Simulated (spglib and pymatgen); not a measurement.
Eu(GeIr)2 structure problem

```
Eu(GeIr)2
1.0
   -2.09167     2.09167     5.27159
    2.09167    -2.09167     5.27159
    2.09167     2.09167    -5.27159
Eu Ge Ir
1 2 2
Direct
  0.00000   0.00000   0.00000
  0.37319   0.37319   0.00000
  0.62681   0.62681   0.00000
  0.75000   0.25000   0.50000
  0.25000   0.75000   0.50000
```

Give the reciprocal lattice vectors (with 2π) and the volume of the Brillouin zone.

rows in 1/Å:
```
0.0000  1.5020  0.5959
1.5020  0.0000  0.5959
1.5020  1.5020  0.0000
```

Zone volume 2.689 Å⁻³.

How many irreducible k-points remain of a Γ-centred 15×15×15 mesh, with time reversal?

288 of 3375.

Which high-symmetry points and path would a band plot use?

One answer among several that fit: the path of Hinuma et al. (seekpath, lattice type tI2): Γ–X, X–P, P–N, N–Γ, Γ–M, M–S, S_0–Γ, X–R, G–M.

| point | k1 | k2 | k3 |
|---|---|---|---|
| Γ | 0.0000 | 0.0000 | 0.0000 |
| X | 0.0000 | 0.0000 | 0.5000 |
| P | 0.2500 | 0.2500 | 0.2500 |
| N | 0.0000 | 0.5000 | 0.0000 |
| M | 0.5000 | 0.5000 | -0.5000 |
| S | 0.2894 | 0.7106 | -0.2894 |
| S_0 | -0.2894 | 0.2894 | 0.2894 |
| R | -0.0787 | 0.0787 | 0.5000 |
| G | 0.5000 | 0.5000 | -0.0787 |

Coordinates from mp-570058 of the Materials Project (computed, not measured). Analysis: spglib and pymatgen, 0.01 Å.
